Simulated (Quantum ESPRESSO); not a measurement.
A self-consistent single point of ZnTe (F-43m, 2 atoms in the cell) with Quantum ESPRESSO

Method: LDA (PZ), GBRV 1.5 ultrasoft (LDA) pseudopotentials (plane waves; Quantum ESPRESSO 7.5).

The input file:

```fortran
&control
   calculation = 'scf'
   prefix = 'scf'
   outdir = './out'
   pseudo_dir = './'
   verbosity = 'high'
   tprnfor = .true.
   tstress = .true.
/
&system
   ibrav = 0
   nat = 2
   ntyp = 2
   ecutwfc = 50
   ecutrho = 250
   occupations = 'smearing'
   smearing = 'gauss'
   degauss = 0.00147
/
&electrons
   conv_thr = 1.0e-11
/
ATOMIC_SPECIES
Zn    65.3800  zn_lda_v1.uspp.F.UPF
Te   127.6000  te_lda_v1.uspp.F.UPF
ATOMIC_POSITIONS alat
Zn    0.7071067812    0.7071067812    0.7071067812
Te    0.3535533906    0.3535533906    0.3535533906
K_POINTS automatic
6 6 6  0 0 0
CELL_PARAMETERS angstrom
   0.0000000000     3.0424760000     3.0424760000
   3.0424760000     0.0000000000     3.0424760000
   3.0424760000     3.0424760000     0.0000000000
```

Output, abridged:

```
     Message from routine setup:
     using ibrav=0 with symmetry is DISCOURAGED, use correct ibrav instead
     G-vector sticks info
     --------------------
     sticks:   dense  smooth     PW     G-vecs:    dense   smooth      PW
     Sum        1147     913    271                25509    18149    2975

     bravais-lattice index     =            0
     lattice parameter (alat)  =       8.1309  a.u.
     unit-cell volume          =     380.1089 (a.u.)^3
     number of atoms/cell      =            2
     number of atomic types    =            2
     number of electrons       =        26.00
     number of Kohn-Sham states=           17
     kinetic-energy cutoff     =      50.0000  Ry
     charge density cutoff     =     250.0000  Ry
     scf convergence threshold =      1.0E-11
     mixing beta               =       0.7000
     number of iterations used =            8  plain     mixing
     Exchange-correlation= SLA  PZ   NOGX NOGC
                           (   1   1   0   0   0   0   0)

     crystal axes: (cart. coord. in units of alat)
               a(1) = (   0.000000   0.707107   0.707107 )
               a(2) = (   0.707107   0.000000   0.707107 )
               a(3) = (   0.707107   0.707107   0.000000 )

     reciprocal axes: (cart. coord. in units 2 pi/alat)
               b(1) = ( -0.707107  0.707107  0.707107 )
               b(2) = (  0.707107 -0.707107  0.707107 )
               b(3) = (  0.707107  0.707107 -0.707107 )

     ./zn_lda_v1.uspp.F.UPF
     Pseudo is Ultrasoft, Zval = 20.0
     Using radial grid of  943 points,  6 beta functions with:
     Q(r) pseudized with  8 coefficients,  rinner =    1.100   1.100   1.100
                                                       1.100   1.100

     ./te_lda_v1.uspp.F.UPF
     Pseudo is Ultrasoft + core correction, Zval =  6.0
     Using radial grid of  891 points,  5 beta functions with:
     Q(r) pseudized with  6 coefficients,  rinner =    1.800   1.800   1.800
                                                       1.800   1.800

     atomic species   valence    mass     pseudopotential
     Zn               20.00    65.38000     Zn( 1.00)
     Te                6.00   127.60000     Te( 1.00)

     24 Sym. Ops. (no inversion) found

   Cartesian axes

     site n.     atom                  positions (alat units)
         1        Zn     tau(   1) = (   0.7071068   0.7071068   0.7071068  )
         2        Te     tau(   2) = (   0.3535534   0.3535534   0.3535534  )

   Crystallographic axes

     site n.     atom                  positions (cryst. coord.)
         1        Zn     tau(   1) = (  0.5000000  0.5000000  0.5000000  )
         2        Te     tau(   2) = (  0.2500000  0.2500000  0.2500000  )

     number of k points=    16  Gaussian smearing, width (Ry)=  0.0015
                       cart. coord. in units 2pi/alat
        k(    1) = (   0.0000000   0.0000000   0.0000000), wk =   0.0092593
        k(    2) = (   0.1178511   0.1178511  -0.1178511), wk =   0.0740741
        k(    3) = (   0.2357023   0.2357023  -0.2357023), wk =   0.0740741
   [... 13 lines left out ...]

     Dense  grid:    25509 G-vectors     FFT dimensions: (  45,  45,  45)

     Smooth grid:    18149 G-vectors     FFT dimensions: (  40,  40,  40)

     Initial potential from superposition of free atoms

     starting charge      25.9997, renormalised to      26.0000

     Self-consistent Calculation

     iteration #  1     ecut=    50.00 Ry     beta= 0.70
     Davidson diagonalization with overlap

---- Real-time Memory Report at c_bands before calling an iterative solver
           124 MiB given to the printing process from OS
            35 MiB allocation reported by mallinfo(arena+hblkhd)
------------------
     ethr =  1.00E-02,  avg # of iterations =  3.8

     Threshold (ethr) on eigenvalues was too large:
     Diagonalizing with lowered threshold

     Davidson diagonalization with overlap

---- Real-time Memory Report at c_bands before calling an iterative solver
           138 MiB given to the printing process from OS
            41 MiB allocation reported by mallinfo(arena+hblkhd)
------------------
     ethr =  1.85E-04,  avg # of iterations =  2.8

     total energy              =    -487.81714153 Ry
     estimated scf accuracy    <       0.04833560 Ry

     iteration #  2     ecut=    50.00 Ry     beta= 0.70
     Davidson diagonalization with overlap

---- Real-time Memory Report at c_bands before calling an iterative solver
           143 MiB given to the printing process from OS
            45 MiB allocation reported by mallinfo(arena+hblkhd)
------------------
     ethr =  1.86E-04,  avg # of iterations =  2.8

     total energy              =    -487.82518617 Ry
     estimated scf accuracy    <       0.05982784 Ry

     iteration #  3     ecut=    50.00 Ry     beta= 0.70
     Davidson diagonalization with overlap

---- Real-time Memory Report at c_bands before calling an iterative solver
           143 MiB given to the printing process from OS
            46 MiB allocation reported by mallinfo(arena+hblkhd)
------------------
     ethr =  1.86E-04,  avg # of iterations =  2.0

     total energy              =    -487.83784992 Ry
     estimated scf accuracy    <       0.00068938 Ry

   [... 4 blocks of this kind left out ...]

     iteration #  8     ecut=    50.00 Ry     beta= 0.70
     Davidson diagonalization with overlap

---- Real-time Memory Report at c_bands before calling an iterative solver
           146 MiB given to the printing process from OS
            49 MiB allocation reported by mallinfo(arena+hblkhd)
------------------
     ethr =  1.98E-12,  avg # of iterations =  5.4

     total energy              =    -487.83795768 Ry
     estimated scf accuracy    <          5.2E-10 Ry

     iteration #  9     ecut=    50.00 Ry     beta= 0.70
     Davidson diagonalization with overlap

---- Real-time Memory Report at c_bands before calling an iterative solver
           146 MiB given to the printing process from OS
            49 MiB allocation reported by mallinfo(arena+hblkhd)
------------------
     ethr =  1.98E-12,  avg # of iterations =  2.0

     End of self-consistent calculation

          k = 0.0000 0.0000 0.0000 (  2229 PWs)   bands (ev):

  -119.1453 -73.7723 -73.7723 -73.7723  -6.1028  -1.1958  -1.1958  -1.1958
    -0.9624  -0.9624   5.8165   5.8165   5.8165   6.8953  10.1291  10.1291
    10.1291

     occupation numbers
     1.0000   1.0000   1.0000   1.0000   1.0000   1.0000   1.0000   1.0000
     1.0000   1.0000   1.0000   1.0000   1.0000   0.0000   0.0000   0.0000
     0.0000

          k = 0.1179 0.1179-0.1179 (  2262 PWs)   bands (ev):

  -119.1453 -73.7724 -73.7723 -73.7723  -5.9161  -1.1790  -1.1790  -1.1743
    -0.9635  -0.9635   3.7931   5.5360   5.5360   7.8767  10.5545  10.5545
    10.6018

     occupation numbers
     1.0000   1.0000   1.0000   1.0000   1.0000   1.0000   1.0000   1.0000
     1.0000   1.0000   1.0000   1.0000   1.0000   0.0000   0.0000   0.0000
     0.0000

   [... 14 blocks of this kind left out ...]

     the Fermi energy is     6.3714 ev

!    total energy              =    -487.83795768 Ry
     estimated scf accuracy    <          9.1E-12 Ry
     smearing contrib. (-TS)   =      -0.00000000 Ry
     internal energy E=F+TS    =    -487.83795768 Ry

     The total energy is F=E-TS. E is the sum of the following terms:
     one-electron contribution =    -492.64531256 Ry
     hartree contribution      =     251.34167163 Ry
     xc contribution           =     -55.95383715 Ry
     ewald contribution        =    -190.58047960 Ry

     convergence has been achieved in   9 iterations

     Forces acting on atoms (cartesian axes, Ry/au):

     atom    1 type  1   force =     0.00000000    0.00000000    0.00000000
     atom    2 type  2   force =     0.00000000    0.00000000    0.00000000

     Total force =     0.000000     Total SCF correction =     0.000000

          total   stress  (Ry/bohr**3)                   (kbar)     P=      -21.55
  -0.00014652   0.00000000  -0.00000000          -21.55        0.00       -0.00
   0.00000000  -0.00014652  -0.00000000            0.00      -21.55       -0.00
  -0.00000000   0.00000000  -0.00014652           -0.00        0.00      -21.55

   JOB DONE.
```

The run converged in 9 iterations.

The starting cell comes from a database of computed structures (which also holds hypothetical and non-ambient phases and stackings), without a prior relaxation at this level. Its lattice was rescaled by a random factor within 2.5 % of one.
